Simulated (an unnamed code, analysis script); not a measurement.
## Free-standing square Rh monolayer, spacing 3.288 Å: energy and field at fixed moment, checked by hand

For a free-standing square Rh monolayer, spacing 3.288 Å, rebuild E(M) from the holding fields alone, and find where a free run should settle.

Main program and level: unnamed code; PBEsol, PAW set soft_1 (files made for PBE).

## 1. The starting structure

The cell holds 1 atom: 1 Rh. Cell: a = 3.288 Å, b = 3.288 Å, c = 14.000 Å, α = 90.0°, β = 90.0°, γ = 90.0°. An idealised lattice of chosen spacing, in vacuum. Vacuum lies along c.

## 2. One of the runs

The input, input.yaml:

```yaml
crystal:
  lattice:
    - [3.288, 0.0, 0.0]
    - [0.0, 3.288, 0.0]
    - [0.0, 0.0, 14.0]
  atoms:
    - { symbol: Rh, position: [0.0, 0.0, 0.5], spin: 0.278 }
magnetization:
  spin_polarized: true
  initial_magnetization: 0.278
  spin_locking: { lock_magnetization: hard }
kpoints:
  mp_grid: { grid: [16, 16, 1] }
hamiltonian:
  xc: pbesol
  pseudopotentials: { kind: paw, paw: { folder: soft_1 }, xc_functional: pbe }
scf:
  occupations: { method: fermi_dirac, width: 0.1 }
  max_iter: 120
  convergence: { dr2_threshold: 1.0e-08 }
  lower_state_search: "off"
basis:
  ecutwfc: 420.0
```

Run with:

```bash
$ dft run input.yaml --threads 1 --pin off --max-ram 2560MiB --backend cpu --events-out ev --progress --plain --runs-dir out
```

Numbers of over 12 decimals in the logs are rounded to 6 here.

Log:

```text
Engine: dft, aarch64-unknown-linux-gnu
Pseudopotentials: kind: paw
Pseudopotential: Rh, paw, valence charge 17, recommended cutoff 420 eV (normal), soft_1/Rh.paw
Functional definition: PBEsol
  exchange = pbesol_x
  correlation = pbesol_c
Crystal: 1 atoms, lattice volume = 151.353 Å³
Basis set: ecut = 420 eV, 2991 PW (Γ)
[...]
E_nonlocal   = 307.672263
  E_hartree    = 3009.727868
  E_xc         = -192.642467
  E_vxc        = -241.917369  (∫ρ·V_xc dr)
  E_paw        = -3541.727410  (= ΣΔE_a)
  E_vpaw       = -290.471649  (= ΣTr[D̂ρ^β])
  E_aug_tail   = 0.000098  (compensation charges beyond the density's cutoff)
  E_ewald      = 353.502909
  E_core_change = 0.276201  (= ΣΔE_core)
  E_smearing   = -0.231151  (= −TS)
  E_closure    = -0.000000  (closes the sum)
  Σ components = -6334.018746   (vs F -6334.018746, Δ=0.00e0)
[key lines of the parts left out:]
SCF converged after 16 iterations
Magnetization: 0.2780 μB (8.6390 up, 8.3610 down)
Free energy (F): -6334.018746 eV
Fermi energy:    -2.813687 (↑ -2.873055, ↓ -2.754319) eV
```

Elapsed: 9.3 s, on 1 thread of Arm Neoverse V2, shared host; peak memory 0.42 GiB.

## 3. The table

The runs differ in the fixed total moment M alone. Energies count from a run without spin. The field is B = (E_F↑ − E_F↓)/2μB.

| M (μB a cell) | E (meV a cell) | B (T) |
| --- | --- | --- |
| 0.278 | -8.37 | -1026 |
| 0.556 | -41.93 | -1878 |
| 0.833 | -78.64 | -2685 |
| 1.111 | -127.01 | -3248 |
| 1.389 | -178.45 | -2916 |
| 1.667 | ? | -1088 |
| 1.944 | -192.61 | 4045 |
| 2.222 | -79.22 | 10449 |
| 2.5 | 132.80 | 16326 |

Wanted: E at M = 1.667 μB.

## 4. The relation

Moving δN electrons from the down to the up channel costs (E_F↑ − E_F↓) δN and raises M by 2 μB δN, so dE/dM = (E_F↑ − E_F↓)/2μB = B, and one tesla is 0.05788 meV per μB. Between neighbours the trapezoid rule gives ΔE ≈ ½ (B₁ + B₂) ΔM × 0.05788:

| from M | to M | ΔE by the rule (meV) | ΔE of the runs (meV) |
| --- | --- | --- | --- |
| 0.278 | 0.556 | -23.36 | -33.56 |
| 0.556 | 0.833 | -36.59 | -36.71 |
| 0.833 | 1.111 | -47.74 | -48.37 |
| 1.111 | 1.389 | -49.59 | -51.44 |
| 1.389 | 1.667 | -32.22 | ? |
| 1.667 | 1.944 | 23.70 | ? |
| 1.944 | 2.222 | 116.62 | 113.39 |
| 2.222 | 2.5 | 215.43 | 212.02 |

So E(1.667) ≈ -178.45 + ½ × (-2916 + -1088) × 0.278 × 0.05788 = -210.7 meV.

## 5. Where the field vanishes

B changes sign from negative to positive between 1.667 and 1.944 μB, a minimum of E. Linear interpolation puts B = 0 at M = 1.667 + 1088 × 0.277 / 5134 = 1.73 μB.

## 6. Results

```
predicted energy                           : -211 meV
computed energy                            : -213 meV
moment at B = 0, by hand and by a free run : 1.73 and 1.75 μB
```

What this shows: The rule predicts -210.7 meV, and the run gave -212.9 meV; the trapezoid rule takes B as linear between the points. A free run settled at 1.75 μB, against 1.73 μB by hand. Among the visible rows the rule misses from 0.278 to 0.556 μB: there B bends sharply or the runs change branch. Only parallel starts were used; spin–orbit coupling and spin fluctuations are left out. Energies are free energies at a smearing of 0.1 eV, and with partly filled levels differences shift, at times strongly, as the smearing goes to zero. The cell was taken as built, with atoms unrelaxed. In doubt: the program's search for lower states was switched off, so a lower magnetic state than those reached may exist.

[Logs and program files are shortened in this print: banners, set-up blocks, solver, clock and traceback lines can be left out without a mark of their own.]

[Logs are printed without paths, hosts, clocks, repeated set-up lines and the standing remarks that a program may print on its own settings, such as how far it seeks lower states.]

[Hosts, paths, dates, database ids (printed as entryN), source tags and the programs' standing remarks are cut or masked in the printed files.]
